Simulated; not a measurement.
Parameter sweep on FeS₂ (Pnnm, 6 atoms in the cell)

```yaml
crystal:
  lattice:
    - [4.53660, 0.00000, 0.00000]
    - [0.00000, 5.53689, 0.00000]
    - [0.00000, 0.00000, 3.45650]
  atoms:
    - { symbol: Fe, position: [0.00000, 0.00000, 0.00000], spin: 4.0 }
    - { symbol: Fe, position: [0.50000, 0.50000, 0.50000], spin: 4.0 }
    - { symbol: S, position: [0.20040, 0.37870, 0.00000] }
    - { symbol: S, position: [0.70040, 0.12130, 0.50000] }
    - { symbol: S, position: [0.29960, 0.87870, 0.50000] }
    - { symbol: S, position: [0.79960, 0.62130, 0.00000] }
```
(The spins are starting values, not results.)

Base run A: PBE run with an electronic-structure code, self-consistent single point.

Its settings: kpoints.mp_grid.grid = 6 5 8; hamiltonian.xc = pbe; hamiltonian.pseudopotentials = {kind: paw} (the program's default PAW files); magnetization.spin_polarized = true; scf.occupations.method = cold; scf.occupations.width = 0.1 eV.

The starting cell was generated: these elements placed on a structure prototype, without a prior relaxation; it need not be a known phase or ordering of this composition. Its lattice was rescaled by a random factor within 2.5 % of one. The starting moments vanished: the run ended non-magnetic, which need not be the lowest state. The program warned that a starting moment was not kept. In the base run, with a pressure of about -9 GPa the cell is away from its equilibrium volume at this level. The program's pressure includes its estimate of the finite-basis (Pulay) stress.

ΔF is the free energy per atom less that of run A. 

Run A gave: pressure (GPa) -8.54; largest force (eV/Å) 0.386; gap on the mesh (eV) 0.762; iterations 13.

Runs:
- B: scf.mixing.algorithm, scf.mixing.beta_mag = broyden, 0.2
- C: scf.mixing.algorithm, scf.mixing.beta_mag = broyden, 0.5
- D: scf.mixing.algorithm, scf.mixing.beta_mag = broyden, 1
- E: scf.mixing.algorithm, scf.mixing.beta_mag = broyden, 2

Problem. Which runs reach the base run's state, and which is quickest in iterations?

Solution. Runs B, C, D, E gave the same state as A (within 1 meV/atom and 0.1 μB a site). The fewest iterations to that state were 13 (A); the most were 19.

| run | ΔF (meV/atom) | pressure (GPa) | largest force (eV/Å) | gap on the mesh (eV) | iterations |
|---|---|---|---|---|---|
| A | 0.00 | -8.54 | 0.386 | 0.762 | 13 |
| B | 0.00 | -8.54 | 0.386 | 0.762 | 19 |
| C | 0.00 | -8.54 | 0.386 | 0.762 | 17 |
| D | 0.00 | -8.54 | 0.386 | 0.762 | 17 |
| E | 0.00 | -8.54 | 0.386 | 0.762 | 17 |

Keys are those of the program.
